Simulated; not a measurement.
Consider N vacancy in Si2N2O (Cmc2_1), charge state +1. The step: one N atom jumps into the vacancy from a nearby N site; the atom moves 2.77 Å along (-0.06, -0.49, 0.00) of the unit cell; the moving atom starts with neighbours Si at 1.72, Si at 1.75, Si at 1.76 Å and ends with Si at 1.71, Si at 1.74, Si at 1.77 Å. DFT values are from the program (plane-wave PAW, 420 eV unless said) in a cell of 80 host sites, spin-restricted, static, with no finite-size correction. The charge state is imposed; whether it is stable for some Fermi level was not computed. Forms of the defect that were not tried may lie lower. For the PBE band: the program found a first-order saddle point.

```
Level                                                              Forward barrier (eV)  Cost of the band or of the saddle's single point
-----------------------------------------------------------------  --------------------  ------------------------------------------------
PBE, the Γ point alone, band relaxed                                               3.90                      very roughly 40 core-minutes
PBE, a 2×2×2 k-point mesh shifted by half a step, same geometries                  4.05                     very roughly 2.3 core-minutes
r2SCAN at 500 eV, the Γ point alone, same geometries                                  …            about 70 core-seconds (a rough figure)
```

Problem. Complete the blanks.

Solution. 
- r2SCAN at 500 eV, the Γ point alone, same geometries, Forward barrier (eV): 4.24

At the Γ point alone and the same geometries, HSE06 less PBE is +0.52 eV for this barrier.

The program is an electronic-structure code.
